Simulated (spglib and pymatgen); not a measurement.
# Rb6HgSe4: a form to analyse

Data:

```cif
data_Hg2Rb12Se8
_chemical_formula_sum 'Rb12 Hg2 Se8'
_space_group_name_H-M_alt 'P 1'
_space_group_IT_number 1
_cell_length_a 10.78271
_cell_length_b 10.78271
_cell_length_c 8.30177
_cell_angle_alpha 90.000
_cell_angle_beta 90.000
_cell_angle_gamma 120.000
loop_
_space_group_symop_operation_xyz
  'x, y, z'
loop_
_atom_site_label
_atom_site_type_symbol
_atom_site_fract_x
_atom_site_fract_y
_atom_site_fract_z
_atom_site_occupancy
Rb1 Rb 0.29810 0.14905 0.70497 1
Rb2 Rb 0.14905 0.29810 0.20497 1
Rb3 Rb 0.85095 0.14905 0.70497 1
Rb4 Rb 0.70190 0.85095 0.20497 1
Rb5 Rb 0.85095 0.70190 0.70497 1
Rb6 Rb 0.14905 0.85095 0.20497 1
Rb7 Rb 0.05358 0.52679 0.87876 1
Rb8 Rb 0.52679 0.05358 0.37876 1
Rb9 Rb 0.47321 0.52679 0.87876 1
Rb10 Rb 0.94642 0.47321 0.37876 1
Rb11 Rb 0.47321 0.94642 0.87876 1
Rb12 Rb 0.52679 0.47321 0.37876 1
Hg1 Hg 0.66667 0.33333 0.00024 1
Hg2 Hg 0.33333 0.66667 0.50024 1
Se1 Se 0.66667 0.33333 0.66633 1
Se2 Se 0.33333 0.66667 0.16633 1
Se3 Se 0.61366 0.80683 0.60073 1
Se4 Se 0.80683 0.61366 0.10073 1
Se5 Se 0.19317 0.80683 0.60073 1
Se6 Se 0.38634 0.19317 0.10073 1
Se7 Se 0.19317 0.38634 0.60073 1
Se8 Se 0.80683 0.19317 0.10073 1
```

Problem. Determine the space group and list the independent atoms.

Solution. Hexagonal, point group 6mm, Pearson symbol hP22; the primitive cell holds 22 atoms. Sites, in one of the equivalent choices of origin:

Space group P6₃mc (No. 186); a = b = 10.7827 Å, c = 8.3018 Å, α = β = 90.00°, γ = 120.00°

```json
[
 {"atom": "Rb", "site": "6c", "symmetry": ".m.", "x": "0.1491", "y": "0.2981", "z": "0.2050"},
 {"atom": "Rb", "site": "6c", "symmetry": ".m.", "x": "0.5268", "y": "0.0536", "z": "0.3788"},
 {"atom": "Hg", "site": "2b", "symmetry": "3m.", "x": "0.6667", "y": "0.3333", "z": "0.0002"},
 {"atom": "Se", "site": "2b", "symmetry": "3m.", "x": "0.3333", "y": "0.6667", "z": "0.1663"},
 {"atom": "Se", "site": "6c", "symmetry": ".m.", "x": "0.3863", "y": "0.1932", "z": "0.1007"}
]
```

Structure: Materials Project mp-1190907, relaxed with DFT. Worked out with spglib and pymatgen to 0.01 Å.
